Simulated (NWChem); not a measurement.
System meant: CH3BrOSn, singlet; SMILES C[O][Sn][Br]

NWChem input:

```
start job
memory heap 200 mb stack 900 mb global 1100 mb
geometry units angstroms noautoz
  Sn     0.728566     0.642263    -0.003657
  Br    -0.733490    -1.464456     0.003935
  O     -0.703707     2.014118    -0.000233
  C     -2.097839     1.943580     0.003971
  H     -2.478688     0.905898     0.010677
  H     -2.502059     2.461915     0.892307
  H     -2.507237     2.452137    -0.887659
end
basis spherical
  * library def2-svp
end
dft
  xc pbe0
  iterations 150
  mulliken
end
task dft energy
```

End of the output:

```
             Grid Information
             ----------------
          Grid used for XC integration:  medium
          Radial quadrature: Mura-Knowles
          Angular quadrature: Lebedev.
          Tag              B.-S. Rad. Rad. Pts. Rad. Cut. Ang. Pts.
          ---              ---------- --------- --------- ---------
          Sn                  1.45      123          11.0       590
          Br                  1.15      112          11.0       590
          O                   0.60       49          10.0       434
          C                   0.70       49          11.0       434
          H                   0.35       45          12.0       434
          Grid pruning is: on
          Number of quadrature shells:   468
          Spatial weights used:  Erf1

          Convergence Information
          -----------------------
          Convergence aids based upon iterative change in
          total energy or number of iterations.
          Levelshifting, if invoked, occurs when the
          HOMO/LUMO gap drops below (HL_TOL):  1.00D-02
          DIIS, if invoked, will attempt to extrapolate
          using up to (NFOCK): 10 stored Fock matrices.

                    Damping( 0%)  Levelshifting(0.5)       DIIS
                  --------------- ------------------- ---------------
          dE  on:    start            ASAP                start
          dE off:    2 iters        150 iters           150 iters

      Screening Tolerance Information
      -------------------------------
          Density screening/tol_rho:  1.00D-10
          AO Gaussian exp screening on grid/accAOfunc:  14
          CD Gaussian exp screening on grid/accCDfunc:  20
          XC Gaussian exp screening on grid/accXCfunc:  20
          Schwarz screening/accCoul:  1.00D-08

      Superposition of Atomic Density Guess
      -------------------------------------

      charge =      50.0 Sn (Tin)

      symmetry species            s     p     d     f
      number of basis functions =10     7     6
      number of cont. functions = 4     4     2
      number of closed shells   = 5     3     2
      number of open shells     = 0     1     0
      open shell occupation     = 0     2     0
 ------------------------------------------------------------------------
 atomscf:atomd: error in atom scf                   0
 ------------------------------------------------------------------------
 ------------------------------------------------------------------------
  current input line :
    20: task dft energy
 ------------------------------------------------------------------------
 ------------------------------------------------------------------------
 This error has not yet been assigned to a category
 ------------------------------------------------------------------------
 For more information see the NWChem manual at https://nwchemgit.github.io

0:atomscf:atomd: error in atom scf:Received an Error in Communication
```

**Question.** What is wrong, and how is it mended?

**Answer.** The program stopped with an error. Cause: the def2 basis of a heavy element holds valence functions alone and wants its effective core potential (without it all electrons must fit into that basis). This input runs:
```
start job
memory heap 200 mb stack 900 mb global 1100 mb
geometry units angstroms noautoz
  Sn     0.728566     0.642263    -0.003657
  Br    -0.733490    -1.464456     0.003935
  O     -0.703707     2.014118    -0.000233
  C     -2.097839     1.943580     0.003971
  H     -2.478688     0.905898     0.010677
  H     -2.502059     2.461915     0.892307
  H     -2.507237     2.452137    -0.887659
end
basis spherical
  * library def2-svp
end
ecp
  Sn library def2-ecp
end
dft
  xc pbe0
  iterations 150
  mulliken
end
task dft energy
```
It converges to -2902.83840 Ha (PBE0/def2-SVP with def2 effective core potentials on Sn).
